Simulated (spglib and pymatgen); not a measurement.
**LiMgAl(MoO4)3 structure problem**

Space group P-1 (No. 2); a = 6.7988 Å, b = 6.8841 Å, c = 11.5311 Å, α = 77.68°, β = 85.95°, γ = 78.14°

| atom | site | symmetry | x | y | z |
|---|---|---|---|---|---|
| Li | 2i | 1 | 0.3247 | 0.5628 | 0.4127 |
| Mg | 2i | 1 | 0.3013 | 0.1594 | 0.0222 |
| Al | 2i | 1 | 0.6971 | 0.2301 | 0.3721 |
| Mo | 2i | 1 | 0.2016 | 0.2867 | 0.6861 |
| Mo | 2i | 1 | 0.2503 | 0.0943 | 0.3558 |
| Mo | 2i | 1 | 0.7442 | 0.3019 | 0.0543 |
| O | 2i | 1 | 0.6822 | 0.3120 | 0.2086 |
| O | 2i | 1 | 0.2854 | 0.0500 | 0.6344 |
| O | 2i | 1 | 0.2972 | 0.4512 | 0.0389 |
| O | 2i | 1 | 0.3878 | 0.8629 | 0.0010 |
| O | 2i | 1 | 0.0002 | 0.1926 | 0.0457 |
| O | 2i | 1 | 0.3131 | 0.0523 | 0.2120 |
| O | 2i | 1 | 0.3323 | 0.4930 | 0.6043 |
| O | 2i | 1 | 0.0131 | 0.8008 | 0.6346 |
| O | 2i | 1 | 0.2499 | 0.2433 | 0.8381 |
| O | 2i | 1 | 0.4025 | 0.2680 | 0.3854 |
| O | 2i | 1 | 0.7012 | 0.1522 | 0.5424 |
| O | 2i | 1 | 0.0587 | 0.6397 | 0.3324 |

Problem. Treat the ions as point charges Li +1, Mg +2, Al +3, Mo +6, O -2: what are the Madelung potentials and the lattice sum per formula unit?

Solution. Ewald energy -936.45 eV per LiMgAl(MoO4)3 (-90354 kJ/mol). Potentials: Li (2i) -17.86 V, Mg (2i) -31.27 V, Al (2i) -38.04 V, Mo (2i at 0.202, 0.287, 0.686) -56.89 V, Mo (2i at 0.250, 0.094, 0.356) -56.91 V, Mo (2i at 0.744, 0.302, 0.054) -59.43 V, O (2i at 0.682, 0.312, 0.209) 27.66 V, O (2i at 0.285, 0.050, 0.634) 30.49 V, O (2i at 0.297, 0.451, 0.039) 25.58 V, O (2i at 0.388, 0.863, 0.001) 23.21 V, O (2i at 0.000, 0.193, 0.046) 24.64 V, O (2i at 0.313, 0.052, 0.212) 24.95 V, O (2i at 0.332, 0.493, 0.604) 26.21 V, O (2i at 0.013, 0.801, 0.635) 29.25 V, O (2i at 0.250, 0.243, 0.838) 25.38 V, O (2i at 0.402, 0.268, 0.385) 27.26 V, O (2i at 0.701, 0.152, 0.542) 28.02 V, O (2i at 0.059, 0.640, 0.332) 26.86 V (zero of potential: the cell average). This is the point-charge term alone, without repulsion, polarisation or covalency.

Coordinates from mp-1222672 of the Materials Project (computed, not measured). (spglib and pymatgen; tolerance 0.01 Å.)
